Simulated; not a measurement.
Checking a run of the unnamed code on ZnO (P6_3mc, 12 atoms in the cell). The aim is a self-consistent single point with DFT, PBE, plane waves, PAW files.

Cell that was meant: a = 3.1430 Å, b = 3.1430 Å, c = 15.4226 Å, α = 90.00°, β = 90.00°, γ = 120.00°.

Part of the input:

Input for the unnamed code:
```yaml
    - { symbol: O, position: [0.66666700, 0.33333300, 0.04150000] }
    - { symbol: O, position: [0.33333300, 0.66666700, 0.54150000] }
basis:
  ecutwfc: 125.0 eV
kpoints:
  mp_grid: { grid: [6, 6, 1] }
hamiltonian:
```

Log, with long lists cut:

```
   [... lines left out ...]
Symmetry: 12 space group operations
Space group: P63mc (ITA 186), of the structure as read, at distance tolerance 5.1e-5 Å
k-points: 7 of 36
Initial density: superposition of atomic densities (chi_scale 0.1, normalization cell, long waves kept (reshape's long-wave potential 0.00 eV rms))
Initial wavefunctions: pseudopotential atomic-orbital guess
Eigensolver: davidson
Functional: x = pbe(κ = 0.804, μ = 0.2195149727645171), c = pbe(β = 0.06672455060314922)
SCF iter   1: F=—  HF=-22626.837823 eV  |F-HF|=—  |Δ(HF+E_count)|=         —  Δρ=7.27e-1  dr2=3.14e2  ethr=3.10e-3  ⟨swp⟩=6.9  Hψ=1927  notcnv=0  defer=1
all-band conjugate gradients solve this SCF's bands
preconditioner: auto → LDOS
SCF iter   2: F=—  HF=-22435.306309 eV  |F-HF|=—  |Δ(HF+E_count)|=    1.92e2  Δρ=3.55e-1  dr2=7.12e1  ethr=3.10e-3  ⟨swp⟩=4.3  Hψ=1491  notcnv=0  defer=12
   [... lines left out ...]
SCF iter  10: F=—  HF=-22390.432231 eV  |F-HF|=—  |Δ(HF+E_count)|=   3.20e-7  Δρ=9.50e-5  dr2=6.52e-6  ethr=1.54e-9  ⟨swp⟩=1.0  Hψ=424  notcnv=0  defer=38
SCF iter  11: F=—  HF=-22390.432232 eV  |F-HF|=—  |Δ(HF+E_count)|=   1.39e-6  Δρ=2.66e-5  dr2=5.64e-7  ethr=1.54e-9  ⟨swp⟩=2.3  Hψ=738  notcnv=0  defer=38
SCF iter  12: F=-22390.432232 eV  HF=-22390.432232 eV  |F-HF|=1.29e-8  |Δ(HF+E_count)|=   1.09e-7  Δρ=3.25e-6  dr2=1.92e-8  ethr=9.26e-11  ⟨swp⟩=10.7  Hψ=1843  notcnv=0
SCF 1 converged in 12 iterations: F = -22390.432232 eV  dr2 = 1.92e-8
Free energy (F): -22390.432232 eV
Internal energy: -22390.414610 eV  (E = F + TS)
E sigma→0 (E₀):  -22390.423421 eV
Entropy (-TS):   -0.017622 eV (-1.468 meV/atom)
Fermi energy:    9.687982 eV
--- Forces (eV/Å), atoms counted from 1 ---
  atom   1  Zn    -0.00000000    -0.00000000    -0.12172693
  atom   2  Zn     0.00000000    -0.00000000    -0.12172693
  atom   3  Zn     0.00000000    -0.00000000    -0.22889131
  atom   4  Zn    -0.00000000     0.00000000    -0.22889131
  atom   5  Zn    -0.00000000    -0.00000000     0.10961858
  atom   6  Zn     0.00000000     0.00000000     0.10961858
  atom   7  O     -0.00000000    -0.00000000    -0.01716760
   [... lines left out ...]
  atom  12  O     -0.00000000     0.00000000     0.28569609
--- Stress (GPa, compression-positive) ---
     -163.381746      -0.000000      -0.000000
       -0.000000    -163.381746      -0.000000
       -0.000000       0.000000    -181.939334
  P = ⅓ Tr σ = -169.5676 GPa (-1695.676 kbar)
  The stress holds the Pulay correction. Without it, at fixed plane waves, as pw.x and ABINIT print it: P = -3467.3359 GPa
```

**Question.** Is anything amiss in this input, and did it matter?

**Answer.** The run is not sound. The fault is a basis or grid far too coarse for these potentials. The error of an incomplete plane-wave basis or grid does not cancel at such settings. To fix it, restore the cutoff that the potentials need and check convergence. The run converged in 12 iterations without an error; against the sound input the free energy goes up by 77.5 eV/atom, the pressure goes from 18.94 to -169.6 GPa, the largest force goes from 0.113 to 0.286 eV/Å and no clean gap remains on the mesh (levels overlap or are partly filled), against 0.81 eV before. At a fixed set of plane waves, without the program's Pulay estimate, the pressure is -3467.34 GPa against 18.45 GPa.

The sound input it was made from differs as follows (other fixes are possible):
```diff
-  ecutwfc: 125.0 eV
+  ecutwfc: 420.0 eV
```

With that input, the run converged in 10 iterations: free energy E − TS (on the zero of these files) -23320.1939 eV; gap on the k-point mesh 0.81 eV; pressure 18.94 GPa; largest force (vector length) 0.113 eV/Å (DFT, PBE, plane waves, PAW files).

On the sound input: the starting cell was generated: these elements placed on a structure prototype, without a prior relaxation; it need not be a known phase or ordering of this composition. Its lattice was rescaled by a random factor within 2.5 % of one. With a pressure of about 19 GPa the cell is away from its equilibrium volume at this level. The unnamed code's pressure includes its estimate of the finite-basis (Pulay) stress.
